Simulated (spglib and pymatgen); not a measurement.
```cif
data_Ca6Ir18Si42
_chemical_formula_sum 'Ca6 Si42 Ir18'
_space_group_name_H-M_alt 'R-3c :H'
_space_group_IT_number 167
_space_group_name_Hall '-R 3 2"c'
_cell_length_a 7.63861
_cell_length_b 7.63861
_cell_length_c 20.13231
_cell_angle_alpha 90.000
_cell_angle_beta 90.000
_cell_angle_gamma 120.000
loop_
_atom_site_label
_atom_site_type_symbol
_atom_site_symmetry_multiplicity
_atom_site_Wyckoff_symbol
_atom_site_fract_x
_atom_site_fract_y
_atom_site_fract_z
_atom_site_occupancy
Ca1 Ca 6 b 0.00000 0.00000 0.00000 1
Si1 Si 36 f 0.19048 0.20372 0.13700 1
Si2 Si 6 a 0.00000 0.00000 0.25000 1
Ir1 Ir 18 e 0.32039 0.32039 0.25000 1
```

Q: Describe the stacking of atomic layers parallel to (001) and the surface mesh of an ideal cut.

A: Surface mesh 7.639 Å × 7.639 Å, angle 120.0°, area 50.53 Å². The stacking repeats (up to a lateral shift) every 6.711 Å. Layers (atoms within 0.1 Å grouped), per mesh:

```tsv
layer	height (Å)	atoms	gap to next (Å)
1	0.00	Si3	0.60
2	0.60	Ca	0.60
3	1.19	Si3	1.08
4	2.27	Ir3 Si	1.08
5	3.36	Si3	0.60
6	3.95	Ca	0.60
7	4.55	Si3	1.08
8	5.63	Ir3 Si	1.08
```

The structure is the DFT-relaxed one (GGA, GGA+U or r2SCAN) of Materials Project entry mp-1191649. (spglib and pymatgen; tolerance 0.01 Å.)
